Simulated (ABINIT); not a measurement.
# How far to go with the k-point mesh: CdS (R3m, 2 atoms in the cell)

```
CdS
1.0
    0.00000     2.89545     2.89545
    2.89545     0.00000     2.89545
    2.89545     2.89545     0.00000
Cd S
1 1
Cartesian
  0.02887   0.02887   0.02887
  1.44772   1.44772   1.44772
```

Method: PBE, PAW (JTH v2.0 PBE PAW) (plane waves; ABINIT).

Base settings: pseudos = [Cd.GGA_PBE-JTH.xml, S.GGA_PBE-JTH.xml]; ecut = 571 eV; pawecutdg = 1143 eV; pawxcdev = 0; occopt = 3; tsmear = 0.02 eV; ngkpt = 4 4 4; nshiftk = 1; shiftk = 0 0 0; potentials = JTH v2.0 PBE PAW.

Only quantities that move along the ladder and can be compared are tabulated.

The count of work is k-points × plane waves × bands × iterations; it is no time. Core times come from one kind of shared machine, to one figure; runs under 30 s give none.

The starting cell has typed, rounded lattice constants, without a prior relaxation at this level. Its lattice was rescaled by up to half a per cent. One atom was moved a little off its site on purpose. In the base run, with a pressure of about 5 GPa the cell is away from its equilibrium volume at this level.

```csv
ngkpt,free energy less the last step's (meV/atom),pressure (GPa),largest difference of a force vector from the last step's (eV/Å),gap on the mesh (eV),count of work / last,core time / last (rough)
2 2 2,485.05,7.87,0.011,1.013,0.0052,–
3 3 3,81.90,5.22,0.001,1.127,0.012,–
4 4 4,17.37,4.63,0.000,1.155,0.035,0.1
5 5 5,4.40,4.50,0.000,1.163,0.039,0.1
6 6 6,1.30,4.47,0.000,1.165,0.058,0.2
7 7 7,0.43,4.46,0.000,1.166,0.099,0.1
8 8 8,0.16,4.46,0.000,1.166,0.13,0.3
9 9 9,0.07,4.46,0.000,1.166,0.17,0.3
10 10 10,0.03,4.46,0.000,1.166,0.25,0.3
12 12 12,0.01,4.46,0.000,1.166,0.39,0.6
13 13 13,0.00,4.46,0.000,1.166,0.47,0.6
14 14 14,0.00,4.46,0.000,1.166,0.59,1
16 16 16,0.00,4.46,0.000,1.166,0.86,1
17 17 17,0.00,4.46,0.000,1.167,1.0,1
```

Coarsest ngkpt that holds the free energy within 2 meV/atom of the last step, with all finer ones: 6 6 6, at 0.058 of the last step's count of work and about 0.2 of the last step's time; the step before is off by 4.4 meV/atom.

Coarsest ngkpt that holds the pressure within 0.5 GPa of the last step, with all finer ones: 4 4 4, at 0.035 of the last step's count of work and about 0.1 of the last step's time; the step before is off by 0.76 GPa.
